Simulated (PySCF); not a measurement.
Gas-phase reaction: WO3 + O + 2 HOF ⇌ WO2F2 + 2 HO2

Energies from PySCF, thermal terms from the rigid-rotor harmonic-oscillator model, ideal gas at 1 bar. † marks an energy on the PBE0/def2-TZVP geometry and frequencies. MP2 freezes the core. Open shells (unrestricted): O (multiplicity 3), HO2 (multiplicity 2); the rest are closed-shell singlets. Spin-orbit splitting is ignored; it lowers the true energy and changes the entropy of O. W: scalar-relativistic def2 core potential, no spin-orbit coupling. WO2F2: computed as isolated molecules; such fragments, hydroxides, amides, oligomers or adducts are transient or little studied in the gas. MP2 isn't extrapolated to the basis-set limit.

| level | ΔH°(298 K), kJ |
|---|---|
| MP2/def2-SVP† | -669 |
| MP2/def2-TZVPP† | -677 |
| PBE0/def2-SVP† | ___ |
| r2SCAN/def2-TZVP† | -776 |
| LDA/def2-TZVP† | -845 |
| ωB97M-V/def2-TZVP† | ___ |
| ωB97X-V/def2-TZVP† | ___ |

Question: Some entries are withheld; supply them.

Answer: 
- PBE0/def2-SVP†, ΔH°(298 K), kJ: -779
- ωB97M-V/def2-TZVP†, ΔH°(298 K), kJ: -765
- ωB97X-V/def2-TZVP†, ΔH°(298 K), kJ: -784
